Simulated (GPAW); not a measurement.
GPAW 25.7.0, DFT, PBE, plane waves, PAW datasets of gpaw-data 1.0.1: SrGe3Pt (from the phase in space group 107, mp-1068239) (Ge3SrPt), 5 atoms. Basis and mesh were picked for this test and aren't claimed converged.

```json
{
  "cell": "5.98, 5.98, 5.98 Å; 135.7, 135.7, 64.5°",
  "task": "scf",
  "mode.name": "pw",
  "mode.ecut": "350 eV",
  "xc": "PBE",
  "k mesh": "4×4×4",
  "kpts.gamma": "true",
  "occupations.name": "fermi-dirac",
  "occupations.width": "0.02 eV",
  "convergence.density (electrons an electron)": "1e-05",
  "maxiter": "150",
  "parallel.kpt": "2",
  "parallel.band": "1",
  "parallel.domain": "1",
  "parallel.sl_auto": "false",
  "parallel.augment_grids": "true",
  "mixer.backend": "pulay (default)",
  "mixer.method": "separate (default)",
  "mixer.beta": "0.05 (default)",
  "mixer.nmaxold": "5 (default)",
  "mixer.weight": "50 (default)",
  "convergence.eigenstates (eV² an electron)": "4e-08 (default)",
  "convergence.energy (eV an electron)": "0.0005 (default)",
  "k-points after symmetry": "13",
  "bands": "27",
  "electrons": "38",
  "plane_waves": "1555",
  "coarse_grid": "27*27*27",
  "symmetry_operations": "8"
}
```

Settings of this run: eigensolver.name = rmm-diis, eigensolver.niter = 1; 2 ranks.

```tsv
iteration	energy (eV)	log10 change of eigenstates	log10 change of density
2	-23.001611	+0.40	-1.26
3	-23.970004	+0.04	-1.27
4	-24.153998	-0.21	-1.27
5	-24.293962	-0.38	-1.36
6	-24.805069	-0.49	-1.49
7	-25.030869	-0.54	-1.48
8	-25.280548	-0.33	-1.45
9	-25.407125	-0.55	-1.47
10	-25.576771	-0.53	-1.44
11	-25.331191	-0.55	-1.40
12	-25.150483	-0.77	-1.41
13	-25.015964	-0.91	-1.45
14	-24.721090	-0.73	-1.48
15	-24.624119	-1.12	-1.57
…	…	…	…
76	-24.629294	-0.65	-3.94
77	-24.625515	-0.61	-3.92
78	-24.621309	-0.56	-3.91
79	-24.616809	-0.52	-3.91
80	-24.611262	-0.48	-3.91
81	-24.606067	-0.44	-3.87
82	-24.600336	-0.40	-3.88
83	-24.595091	-0.36	-3.90
…	…	…	…
143	-19.391933	+1.44	-2.12
144	-19.254868	+1.46	-2.11
145	-19.718442	+1.48	-2.13
146	-19.261393	+1.50	-2.03
147	-18.441883	+1.52	-2.04
148	-18.290026	+1.53	-2.03
149	-18.698686	+1.55	-2.03
150	-18.366799	+1.57	-2.04
```

It was not converged within maxiter = 150.

What should be changed so that self-consistency is reached?

This is not unique; one that fits is eigensolver.niter = 5 (26 SCF iterations), all else kept. The other changes of this size gave: eigensolver.name = dav (33); eigensolver.niter = 3 (default) (47). Counts are of single runs.
